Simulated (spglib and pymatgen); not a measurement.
Space group P2₁/m (No. 11); a = 7.647 Å, b = 5.558 Å, c = 8.760 Å, α = γ = 90.00°, β = 110.94°

```tsv
atom	site	symmetry	x	y	z
Cs	2e	m	0.6699	0.2500	0.3636
Cu	4f	1	0.1128	0.0052	0.1461
I	2e	m	0.1984	0.2500	0.9201
Cl	2e	m	0.1353	0.2500	0.3719
Cl	2e	m	0.3758	0.7500	0.2530
```

Task: List all atoms of the conventional cell.

Result: 12 atoms, in fractional coordinates:

```
atom       x       y       z
----  ------  ------  ------
Cs    0.3301  0.7500  0.6364
Cs    0.6699  0.2500  0.3636
Cu    0.1128  0.0052  0.1461
Cu    0.1128  0.4948  0.1461
Cu    0.8872  0.5052  0.8539
Cu    0.8872  0.9948  0.8539
I     0.1984  0.2500  0.9201
I     0.8016  0.7500  0.0799
Cl    0.1353  0.2500  0.3719
Cl    0.8647  0.7500  0.6281
Cl    0.3758  0.7500  0.2530
Cl    0.6242  0.2500  0.7470
```

Coordinates from mp-579536 of the Materials Project (computed, not measured). (spglib and pymatgen; tolerance 0.01 Å.)
